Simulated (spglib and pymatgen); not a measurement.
A powder of Ta$_{2}$Al is tetragonal.

Simulated powder pattern, Cu Kα, λ = 1.54184 Å (kinematic, ideal powder, no thermal factors, no anomalous dispersion; the 18 strongest lines at most, above 1 %, up to 2θ = 90°):

```csv
2θ (°),I/Imax (%)
19.29,48
20.05,21
28.50,14
32.12,19
33.40,38
37.44,100
38.56,59
39.16,65
40.25,91
41.41,95
42.45,33
58.60,16
61.80,25
65.68,38
66.57,24
69.03,30
84.87,20
87.92,21
```

### Question
Index the lines and give the lattice centring and cell parameters.

### Answer
Centring P, a = b = 9.905 Å, c = 5.195 Å, α = β = γ = 90.00°. Lines: 19.29° (101), 20.05° (210), 28.50° (310), 32.12° (301), 33.40° (311), 37.44° (410), 38.56° (330), 39.16° (202), 40.25° (212), 41.41° (411), 42.45° (331), 58.60° (432), 61.80° (522), 65.68° (532), 66.57° (413), 69.03° (720), 84.87° (414), 87.92° (742)+(812). The structure behind the pattern has space group P4₂/mnm (No. 136); the lines alone need not fix it.

Coordinates from mp-1193531 of the Materials Project (computed, not measured). Analysis: spglib and pymatgen, 0.01 Å.
